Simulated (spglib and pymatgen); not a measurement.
## Nb$_{2}$Hg$_{2}$O$_{7}$ in Fd-3m

```cif
data_Hg16Nb16O56
_chemical_formula_sum 'Nb16 Hg16 O56'
_space_group_name_H-M_alt 'Fd-3m :1'
_space_group_IT_number 227
_space_group_name_Hall 'F 4d 2 3 -1d'
_cell_length_a 10.56158
_cell_length_b 10.56158
_cell_length_c 10.56158
_cell_angle_alpha 90.000
_cell_angle_beta 90.000
_cell_angle_gamma 90.000
loop_
_atom_site_label
_atom_site_type_symbol
_atom_site_symmetry_multiplicity
_atom_site_Wyckoff_symbol
_atom_site_fract_x
_atom_site_fract_y
_atom_site_fract_z
_atom_site_occupancy
Nb1 Nb 16 c 0.12500 0.12500 0.12500 1
Hg1 Hg 16 d 0.62500 0.62500 0.62500 1
O1 O 8 b 0.50000 0.50000 0.50000 1
O2 O 48 f 0.00000 0.00000 0.19100 1
```

Problem. Do the factor-group analysis of the Γ-point phonons.

Solution. Point group m-3m, 22 atoms in the primitive cell, 66 modes. Γ = A1g + Eg + 2T1g + 4T2g + 3A2u + 3Eu + 8T1u + 4T2u. Acoustic: T1u. IR active: 7T1u. Raman active: A1g + Eg + 4T2g. Silent: 2T1g + 3A2u + 3Eu + 4T2u. (Labels as in phonopy's character tables, standard setting.)

Problem. State what symmetry allows for the dielectric, piezoelectric and elastic tensors.

Solution. 
| Item | Value |
|---|---|
| Point group | m-3m |
| Centre of inversion | yes |
| Chiral (Sohncke) group | no |
| Spontaneous polarisation | forbidden |
| Dielectric tensor | 1 independent; non-zero ε11, ε22, ε33 |
| Piezoelectric tensor | all zero |
| Elastic tensor | 3 independent; non-zero C11, C12, C13, C22, C23, C33, C44, C55, C66 |

(Cartesian frame: a along x, b in the xy plane; Voigt indices.)

Coordinates from mp-13803 of the Materials Project (computed, not measured). Worked out with spglib and pymatgen to 0.01 Å.
